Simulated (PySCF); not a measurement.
AlF, SMILES [F][Al] (connectivity only; charge and spin as stated), neutral, multiplicity 1.

Geometry: PBE0-D3(BJ)/def2-TZVPD.

Two levels are set side by side: TDA-PBE/def2-TZVPD (PySCF) and TDA-B3LYP/def2-TZVPD (PySCF). Vertical, same geometry. The lowest singlet is HOMO→LUMO+1 95 % with PBE and HOMO→LUMO 96 % with the other functional; states are paired by order. Differences are taken from unrounded values.

```tsv
quantity	TDA-B3LYP
lowest singlet excitation (eV)	5.70
lowest triplet excitation (TDA) (eV)	3.30
first bright state (f over 0.05) (eV)	5.70
its oscillator strength	0.55
```

Q: What does TDA-PBE give, and how far is it from TDA-B3LYP? (The exact figures need the calculation; the answer reports its results.)

A: 
```csv
quantity,TDA-PBE,TDA-PBE minus TDA-B3LYP
lowest singlet excitation (eV),5.58,-0.12
lowest triplet excitation (TDA) (eV),3.13,-0.17
first bright state (f over 0.05) (eV),5.58,-0.12
its oscillator strength,0.50,-0.05
```

Rough cost on one machine, each run with all the roots and properties that it gave: TDA-B3LYP against TDA-PBE within a factor of 2.
